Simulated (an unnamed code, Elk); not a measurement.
# Ca3Fe2Ge2: X-ray structure factors from the self-consistent density

The structure of Ca3Fe2Ge2 used here is made up (a known structure type with other elements) and was relaxed beforehand with PBE. The aim is the Fourier transform of its all-electron density, F(hkl), set beside the sum over free spherical atoms that refinements use.

Calculated with Elk 11.2.3 (patched build); DFT, PBE, all-electron APW+lo, Dirac cores, scalar-relativistic bands, static density, ferromagnetic start.

The structure was built from a prototype and need not be the compound's stable phase.

### 1. Starting point

Symmetry: Immm, No. 71, orthorhombic system. The conventional cell has a = 4.205 Å, b = 4.467 Å, c = 16.982 Å, α = 90.00°, β = 90.00°, γ = 90.00°. Ge has 2 Fe at 2.41 Å and 7 Ca at 3.15 to 3.20 Å nearest. Fe has 1 Fe at 2.09 Å and 2 Ge at 2.41 Å and 6 Ca at 3.02 to 3.24 Å nearest. Ca has 2 Fe at 3.02 Å and 5 Ge at 3.19 to 3.20 Å nearest. Nearest to Ca lie 4 Ge at 3.15 Å and 8 Fe at 3.24 Å. Farther neighbours are not listed.

Coordinates:

```cif
data_structure
_symmetry_space_group_name_H-M 'Immm'
_symmetry_Int_Tables_number 71
_cell_length_a 4.2051
_cell_length_b 4.4670
_cell_length_c 16.9824
_cell_angle_alpha 90.000
_cell_angle_beta 90.000
_cell_angle_gamma 90.000
_cell_volume 319.00
loop_
_atom_site_label
_atom_site_type_symbol
_atom_site_symmetry_multiplicity
_atom_site_Wyckoff_symbol
_atom_site_fract_x
_atom_site_fract_y
_atom_site_fract_z
_atom_site_occupancy
Ge1 Ge 4 i 0.50000 0.50000 0.86940 1
Fe1 Fe 4 j 0.00000 0.50000 0.93855 1
Ca1 Ca 4 i 0.50000 0.50000 0.68119 1
Ca2 Ca 2 b 0.00000 0.50000 0.50000 1
```

### 2. Ground state and structure factors

An all-electron density is needed, since X-rays see the cores too. Task 0 finds the density and task 195 Fourier-transforms it; tshift is off so that phases refer to the origin typed.

Input file elk.in:

```
tasks
  0
  195
  196

xctype
  20

spinpol
  .true.

rgkmax
  7.0

gmaxvr
  14.0

lmaxo
  7

lmaxapw
  8

swidth
  0.002

tshift
  .false.

ramdisk
  .false.

hmaxvr
  5.5

maxscl
  120

epspot
  1e-06

reducebf
  0.8

sppath
  './'

avec
  16.59041144703 -3.97321986946 -0.21106016125
  16.59041144703 3.97321986946 -0.21106016125
  -2.04317880386 -0.00000000000 8.19042752484

atoms
  3
  'Ge.in'
  2
  0.3693717672 0.3693717672 0.3693976707   0.000000 0.000000 0.000000
  0.6306282328 0.6306282328 0.6306023293   0.000000 0.000000 0.000000
  'Fe.in'
  2
  0.9385209738 0.9385209738 0.4385165315   0.000000 0.000000 -0.085000
  0.0614790262 0.0614790262 0.5614834685   0.000000 0.000000 -0.085000
  'Ca.in'
  3
  0.1811621617 0.1811621617 0.1811617923   0.000000 0.000000 0.000000
  0.8188378383 0.8188378383 0.8188382077   0.000000 0.000000 0.000000
  0.5000000000 0.5000000000 0.0000000000   0.000000 0.000000 0.000000

ngridk
  5 5 5
```

Launch:

```sh
OMP_NUM_THREADS=4 elk
```

Numbers of over 12 decimals in the logs are rounded to 6 here.

What it wrote:

```text
┌─────────────────────────┐
│ Elk code version 11.2.3 │
└─────────────────────────┘

All units are atomic (Hartree, Bohr, etc.)

┌─────────────────────────────────────────────────┐
│ Ground-state run starting from atomic densities │
└─────────────────────────────────────────────────┘

Lattice vectors :
   16.59041145      -3.973219869     -0.2110601612
   16.59041145       3.973219869     -0.2110601612
  -2.043178804      -0.000000000       8.190427525

Reciprocal lattice vectors :
  0.1899648172     -0.7906918713      0.4738850162E-01
  0.1899648172      0.7906918713      0.4738850162E-01
  0.9790454732E-02  0.1049457687E-17  0.7695799685

Unit cell volume      :    1076.355823
Brillouin zone volume :   0.2304537293

Muffin-tin inner radius fraction :   0.1000000000E-01

Nuclei treated as point charges

Species : 1 (Ge)
 parameters loaded from : Ge.in
 name : germanium
 nuclear charge    :   -32.00000000
 electronic charge :    32.00000000
 atomic mass :    132414.6196
 muffin-tin radius :    2.400000000
 number of radial points in muffin-tin :    993
 inner part over the whole radius :   0.9906635991E-02
 number on inner part of muffin-tin    :    702
 approximate nuclear radius :   0.7637961215E-04
 number of mesh points to nuclear radius :    340
 atomic positions (lattice), magnetic fields (Cartesian) :
  1 :   0.36937177  0.36937177  0.36939767    0.00000000  0.00000000  0.00000000
  2 :  -0.36937177 -0.36937177 -0.36939767    0.00000000  0.00000000  0.00000000

Species : 2 (Fe)
 parameters loaded from : Fe.in
 name : iron
 nuclear charge    :   -26.00000000
 electronic charge :    26.00000000
 atomic mass :    101799.2075
 muffin-tin radius :    1.947987795
 number of radial points in muffin-tin :    993
 inner part over the whole radius :   0.9890928522E-02
 number on inner part of muffin-tin    :    696
 approximate nuclear radius :   0.7160107270E-04
 number of mesh points to nuclear radius :    336
 atomic positions (lattice), magnetic fields (Cartesian) :
  1 :  -0.06147903 -0.06147903  0.43851653    0.00000000  0.00000000 -0.08500000
  2 :   0.06147903  0.06147903 -0.43851653    0.00000000  0.00000000 -0.08500000

Species : 3 (Ca)
 parameters loaded from : Ca.in
 name : calcium
 nuclear charge    :   -20.00000000
 electronic charge :    20.00000000
 atomic mass :    73057.72475
 muffin-tin radius :    2.400000000
 number of radial points in muffin-tin :    993
 inner part over the whole radius :   0.9970789793E-02
 number on inner part of muffin-tin    :    698
 approximate nuclear radius :   0.6614485811E-04
 number of mesh points to nuclear radius :    321
 atomic positions (lattice), magnetic fields (Cartesian) :
  1 :   0.18116216  0.18116216  0.18116179    0.00000000  0.00000000  0.00000000
  2 :  -0.18116216 -0.18116216 -0.18116179    0.00000000  0.00000000  0.00000000
  3 :   0.50000000  0.50000000  0.00000000    0.00000000  0.00000000  0.00000000

Total number of atoms per unit cell :    7
Total muffin-tin volume :    351.4557880
 ratio of muffin-tin to unit cell volume :   0.3265237950

Spin treatment :
 spin-polarised
 global magnetic field (Cartesian) :    0.000000000       0.000000000       0.000000000
 collinear magnetisation in z-direction

Number of Bravais lattice symmetries :    4
Number of crystal symmetries         :    4
Crystal has inversion symmetry
Real symmetric eigensolver will be used

k-point grid :      5     5     5
k-point offset :    0.000000000       0.000000000       0.000000000
k-point set is reduced with full crystal symmetry group
Total number of k-points :       39

Muffin-tin radius times maximum |G+k| :    7.000000000
 using average radius
Maximum |G+k| for APW functions       :    3.082541221
Maximum (1/2)|G+k|²                   :    4.751030188
Maximum |G| for potential and density :    14.00000000
Constant for pseudocharge density :    8
 order of it for each species :   15  15  15
 order of it for pair densities of each species (exact exchange by exxq0 0: 16) :   11   5  11
[...]
Absolute change in total energy (target)   :    1.476388353     (  0.1000000000E-03)

[... loops 3 to 25 left out ...]

┌──────────────────┐
│ Loop number : 26 │
└──────────────────┘

Energies :
 Fermi                       :     0.199243
 sum of occupied eigenvalues :     -5082.3014834279
 electron kinetic            :      8924.1598693857
 core electron kinetic       :      8194.9469021192
 Coulomb                     :     -17329.161504038
 Coulomb potential           :     -13513.219356143
 nuclear-nuclear             :     -1114.5876456364
 electron-nuclear            :     -18943.447281405
 Hartree                     :      2728.8734230036
 Madelung                    :     -10572.551825967
 xc potential                :     -493.12532412446
 xc effective B-field        :    -0.116674
 external B-field            :      0.000000
 exchange                    :     -371.94129176230
 correlation                 :     -7.986292
 electron entropic           :    -0.25976214487036E-02
 total energy                :     -8784.9318157213
 (external B-field energy excluded from total)

Density of states at Fermi energy :    199.0994285
 (states/Hartree/unit cell)

Estimated indirect band gap :   0.1951938027E-03
 from k-point 27 to k-point 21
Estimated direct band gap   :   0.1346968134E-02
 at k-point 36

Charges :
 core                        :    86.00000000
 valence                     :    90.00000000
 interstitial                :    12.31861666
 muffin-tins (core leakage)
  species : 1 (Ge)
[...]
species : 2 (Fe)
[...]
species : 3 (Ca)
[...]
total in muffin-tins        :    163.6813833
 total calculated charge     :    175.9992736
 total charge                :    176.0000000
 error                       :   0.7263716376E-03

Moments :
 interstitial                :   0.2189268802
 muffin-tins
  species : 1 (Ge)
[...]
species : 2 (Fe)
[...]
species : 3 (Ca)
[...]
total in muffin-tins        :    3.093272799
 total moment                :    3.312199679

RMS change in Kohn-Sham potential (target) :   0.8397767092E-06 (  0.1000000000E-05)
Absolute change in total energy (target)   :   0.1635611079E-04 (  0.1000000000E-03)

Convergence targets achieved

┌──────────────────┐
│ Loop number : 27 │
└──────────────────┘

Energies :
 Fermi                       :     0.199243
 sum of occupied eigenvalues :     -5082.3015050955
 electron kinetic            :      8924.1598063799
 core electron kinetic       :      8194.9468895940
 Coulomb                     :     -17329.161456478
 Coulomb potential           :     -13513.219454008
 nuclear-nuclear             :     -1114.5876456364
 electron-nuclear            :     -18943.447088554
 Hartree                     :      2728.8732777125
 Madelung                    :     -10572.551729474
 xc potential                :     -493.12519638152
 xc effective B-field        :    -0.116661
 external B-field            :      0.000000
 exchange                    :     -371.94127956309
 correlation                 :     -7.986292
 electron entropic           :    -0.25975203180648E-02
 total energy                :     -8784.9318193663
 (external B-field energy excluded from total)

Density of states at Fermi energy :    199.0891009
 (states/Hartree/unit cell)

Estimated indirect band gap :   0.1949322938E-03
 from k-point 27 to k-point 21
Estimated direct band gap   :   0.1350711987E-02
 at k-point 36

Charges :
 core                        :    86.00000000
 valence                     :    90.00000000
 interstitial                :    12.31862049
 muffin-tins (core leakage)
  species : 1 (Ge)
[...]
species : 2 (Fe)
[...]
species : 3 (Ca)
   atom 1                    :    18.17181736     ( -0.1987561582E-06)
   atom 2                    :    18.17181736     ( -0.1987561582E-06)
   atom 3                    :    18.17680949     ( -0.1987702465E-06)
 total in muffin-tins        :    163.6813795
 total calculated charge     :    175.9992736
 total charge                :    176.0000000
 error                       :   0.7263643020E-03

Moments :
 interstitial                :   0.2188410983
 muffin-tins
  species : 1 (Ge)
[...]
species : 2 (Fe)
[...]
species : 3 (Ca)
   atom 1                    :   0.2125353244E-01
   atom 2                    :   0.2125353244E-01
   atom 3                    :  -0.5171842071E-01
 total in muffin-tins        :    3.093065388
 total moment                :    3.311906486

┌──────────────────────────────┐
│ Self-consistent loop stopped │
└──────────────────────────────┘

Warning : core states of species 1 leak from the muffin-tin :   0.3377485558E-03

Wrote STATE.OUT
```

The job ended after 15 min (4 threads of Intel Xeon Platinum 8375C at 2.90GHz (Ice Lake), shared host; peak memory 0.69 GiB; 56 min of CPU time).

SFACRHO.OUT:

```text

h k l indices transformed by vhmat matrix:
   1.000000000       0.000000000       0.000000000    
   0.000000000       1.000000000       0.000000000    
   0.000000000       0.000000000       1.000000000    

      h      k      l  multipl.   |H|            Re(F)            Im(F)           |F|

      0      0      0      1   0.0000000       176.00000      0.13973075E-15   176.00000    
      1      1      0      2  0.39157274       26.211360     -0.12806329E-13   26.211360    
      0      0      1      2  0.76964224      -51.800742     -0.62706760E-14   51.800742    
     -1     -1      1      2  0.76965061      -51.787864     -0.10320906E-13   51.787864    
     -2     -2      0      2  0.78314547      -44.823093      0.16074721E-13   44.823093    
      0      1      0      4  0.81457101      0.85434575      0.16626484E-14  0.85434575    
     -1     -1     -1      2  0.94815332       10.811152      0.38041220E-14   10.811152    
     -2     -2      1      2  0.94817369       10.820266      0.41342610E-13   10.820266    
      2      1      0      4  0.98497937       14.391937     -0.34271846E-13   14.391937    
      0      1     -1      4   1.0859176       26.638427     -0.36078803E-14   26.638427    
      1      0      1      4   1.1543541      -68.663061     -0.11499114E-13   68.663061    
      2      1     -1      4   1.1543652      -68.682046     -0.44432781E-13   68.682046    
     -3     -3      0      2   1.1747182       23.515501     -0.54774651E-13   23.515501    
      2      2      1      2   1.2297555       83.656945      0.28633577E-13   83.656945    
      3      3     -1      2   1.2297817       83.640360      0.73193262E-13   83.640360    
     -2     -3      0      4   1.2583724       24.884021     -0.63917217E-13   24.884021    
     -2     -1     -1      4   1.3388458      -70.283028      0.49022201E-13   70.283028    
      2      3     -1      4   1.3388650      -70.282575     -0.27482369E-13   70.282575
```

Elk indexes on the primitive cell of elk.in and gives |H| = 4π sin θ/λ in inverse bohr. Below, one row stands for each form hkl of the conventional cell (m members, Friedel mates merged), F is for one primitive cell and the density is static (no thermal factor). Free-atom factors are Waasmaier and Kirfel's, and R is Σm||F|−|F'||/Σm|F|.

```tsv
hkl	m	sin θ/λ (Å⁻¹)	abs F, DFT	neutral atoms	diff.
002	2	0.059	26.211	25.926	+0.285
011	4	0.116	51.801	51.324	+0.477
004	2	0.118	44.823	44.462	+0.361
101	4	0.122	0.854	0.614	+0.240
013	4	0.143	10.811	10.787	+0.024
103	4	0.148	14.392	14.259	+0.132
110	4	0.163	26.638	26.567	+0.071
112	8	0.174	68.663	68.333	+0.330
006	2	0.177	23.515	23.288	+0.227
015	4	0.185	83.657	83.548	+0.109
105	4	0.189	24.884	24.902	-0.018
114	8	0.201	70.283	70.329	-0.046
020	2	0.224	128.449	128.840	-0.391
022	4	0.232	19.509	19.744	-0.235
```

### 3. The magnetisation density

The same run holds the spin density, and task 196 transforms it. The order is that of the start, and no other was tried.

SFACMAG_1.OUT:

```text

h k l indices transformed by vhmat matrix:
   1.000000000       0.000000000       0.000000000    
   0.000000000       1.000000000       0.000000000    
   0.000000000       0.000000000       1.000000000    

      h      k      l  multipl.   |H|            Re(F)            Im(F)           |F|

      0      0      0      1   0.0000000       3.3119066     -0.38171079E-17   3.3119066    
      1      1      0      2  0.39157274       1.9048204      0.46165592E-15   1.9048204    
      0      0      1      2  0.76964224      -2.8017559      0.34045096E-15   2.8017559    
     -1     -1      1      2  0.76965061      -2.8016801      0.57490754E-15   2.8016801    
     -2     -2      0      2  0.78314547     -0.11777398     -0.27253687E-15  0.11777398    
      0      1      0      4  0.81457101       2.7833618      0.39884721E-15   2.7833618    
     -1     -1     -1      2  0.94815332      -1.2061351      0.26354575E-15   1.2061351    
     -2     -2      1      2  0.94817369      -1.2060437      0.30692105E-15   1.2060437    
      2      1      0      4  0.98497937      0.98088385      0.17663199E-15  0.98088385    
      0      1     -1      4   1.0859176      -2.8112110     -0.51636219E-15   2.8112110    
      1      0      1      4   1.1543541      -1.8079143      0.11370812E-15   1.8079143    
      2      1     -1      4   1.1543652      -1.8078384     -0.47592556E-15   1.8078384    
     -3     -3      0      2   1.1747182      -1.8669473     -0.16836329E-16   1.8669473    
      2      2      1      2   1.2297555       1.0172471     -0.39916639E-15   1.0172471    
      3      3     -1      2   1.2297817       1.0170382      0.13310029E-15   1.0170382    
     -2     -3      0      4   1.2583724      -1.1270926      0.52208771E-17   1.1270926
```

The total moment is 3.31 μB a cell; sphere moments: Ge1 -0.05, Ge2 -0.05, Fe3 +1.60, Fe4 +1.60, Ca5 +0.02, Ca6 +0.02, Ca7 -0.05 μB. Polarised neutrons measure spin and orbital magnetisation together; without spin-orbit coupling the run gives the spin part:

```tsv
hkl	sin θ/λ (Å⁻¹)	abs F_M (μB)
002	0.059	1.905
011	0.116	2.802
004	0.118	0.118
101	0.122	2.783
013	0.143	1.206
103	0.148	0.981
110	0.163	2.811
112	0.174	1.808
006	0.177	1.867
015	0.185	1.017
105	0.189	1.127
114	0.201	0.072
020	0.224	1.957
022	0.232	1.414
```

[end of part 1 of 2]

[Logs are printed without paths, hosts, clocks, repeated set-up lines and the standing remarks that a program may print on its own settings, such as how far it seeks lower states.]

[Hosts, paths, dates, database ids (printed as entryN), source tags and the programs' standing remarks are cut or masked in the printed files.]
